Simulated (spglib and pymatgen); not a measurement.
```cif
data_Cs8N8O24
_chemical_formula_sum 'Cs8 N8 O24'
_space_group_name_H-M_alt 'Pa-3'
_space_group_IT_number 205
_space_group_name_Hall '-P 2ac 2ab 3'
_cell_length_a 9.30430
_cell_length_b 9.30430
_cell_length_c 9.30430
_cell_angle_alpha 90.000
_cell_angle_beta 90.000
_cell_angle_gamma 90.000
loop_
_atom_site_label
_atom_site_type_symbol
_atom_site_symmetry_multiplicity
_atom_site_Wyckoff_symbol
_atom_site_fract_x
_atom_site_fract_y
_atom_site_fract_z
_atom_site_occupancy
Cs1 Cs 4 a 0.00000 0.00000 0.00000 1
Cs2 Cs 4 b 0.50000 0.50000 0.50000 1
N1 N 8 c 0.27591 0.27591 0.27591 1
O1 O 24 d 0.22090 0.38849 0.22182 1
```

### Question
What layers does a cut along (110) meet, and what is the surface unit cell?

### Answer
Surface mesh 9.304 Å × 13.158 Å, angle 90.0°, area 122.43 Å². The stacking repeats (up to a lateral shift) every 6.579 Å. Layers (atoms within 0.1 Å grouped), per mesh:

```json
[
 {"layer": "1", "height (Å)": "0.00", "atoms": "O2", "gap to next (Å)": "0.38"},
 {"layer": "2", "height (Å)": "0.38", "atoms": "O2", "gap to next (Å)": "0.36"},
 {"layer": "3", "height (Å)": "0.74", "atoms": "O N", "gap to next (Å)": "0.36"},
 {"layer": "4", "height (Å)": "1.10", "atoms": "O2 Cs4 N2", "gap to next (Å)": "0.36"},
 {"layer": "5", "height (Å)": "1.46", "atoms": "N O", "gap to next (Å)": "0.36"},
 {"layer": "6", "height (Å)": "1.83", "atoms": "O2", "gap to next (Å)": "0.38"},
 {"layer": "7", "height (Å)": "2.20", "atoms": "O2", "gap to next (Å)": "1.09"},
 {"layer": "8", "height (Å)": "3.29", "atoms": "O2", "gap to next (Å)": "0.38"},
 {"layer": "9", "height (Å)": "3.67", "atoms": "O2", "gap to next (Å)": "0.36"},
 {"layer": "10", "height (Å)": "4.03", "atoms": "O N", "gap to next (Å)": "0.36"},
 {"layer": "11", "height (Å)": "4.39", "atoms": "O2 Cs4 N2", "gap to next (Å)": "0.36"},
 {"layer": "12", "height (Å)": "4.75", "atoms": "N O", "gap to next (Å)": "0.36"},
 {"layer": "13", "height (Å)": "5.11", "atoms": "O2", "gap to next (Å)": "0.38"},
 {"layer": "14", "height (Å)": "5.49", "atoms": "O2", "gap to next (Å)": "1.09"}
]
```

Structure: Materials Project mp-1196533, relaxed with DFT. Worked out with spglib and pymatgen to 0.01 Å.
